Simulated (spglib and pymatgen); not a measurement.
As₂O₅ structure problem

The cell below is in an arbitrary setting: basis, origin, orientation and order of atoms are not standard.

```
As2O5
1.0
    8.61855     8.61855     4.63387
    0.00000     8.61855     0.00000
   -8.61855     0.00000     0.00000
As O
8 20
Direct
  0.16639   0.45057   0.19042
  0.66639   0.76433   0.87666
  0.66639   0.14635   0.49464
  0.16639   0.83259   0.80840
  0.91639   0.39635   0.44042
  0.91639   0.01433   0.05840
  0.41639   0.70057   0.74464
  0.41639   0.08259   0.12666
  0.93675   0.51374   0.01784
  0.89603   0.97377   0.55781
  0.68675   0.68305   0.37725
  0.59249   0.64593   0.77395
  0.49029   0.20099   0.17175
  0.66639   0.49250   0.14849
  0.34249   0.12768   0.24506
  0.18675   0.87315   0.34853
  0.74029   0.71924   0.14286
  0.91639   0.74250   0.78657
  0.16639   0.10442   0.53657
  0.99029   0.74813   0.16111
  0.39603   0.16387   0.58653
  0.24029   0.72988   0.69000
  0.84249   0.11704   0.79220
  0.14603   0.33318   0.72712
  0.43675   0.54246   0.20794
  0.41639   0.35442   0.39849
  0.64603   0.30446   0.91722
  0.09249   0.09879   0.76331
```

Reduce this cell to its standard setting and name the space group.

Tetragonal, point group 422, Pearson symbol tP28; the primitive cell holds 28 atoms. Sites, in one of the equivalent choices of origin:

Space group P4₁2₁2 (No. 92); a = b = 8.6186 Å, c = 4.6339 Å, α = β = γ = 90.00°

```csv
atom,site,symmetry,x,y,z
As,4a,..2,0.4021,0.4021,0.0000
As,4a,..2,0.2159,0.2159,0.5000
O,8b,1,0.2447,0.0236,0.4261
O,8b,1,0.2356,0.3451,0.2296
O,4a,..2,0.0560,0.0560,0.0000
```

Structure: Materials Project mp-555434, relaxed with DFT. Worked out with spglib and pymatgen to 0.01 Å.
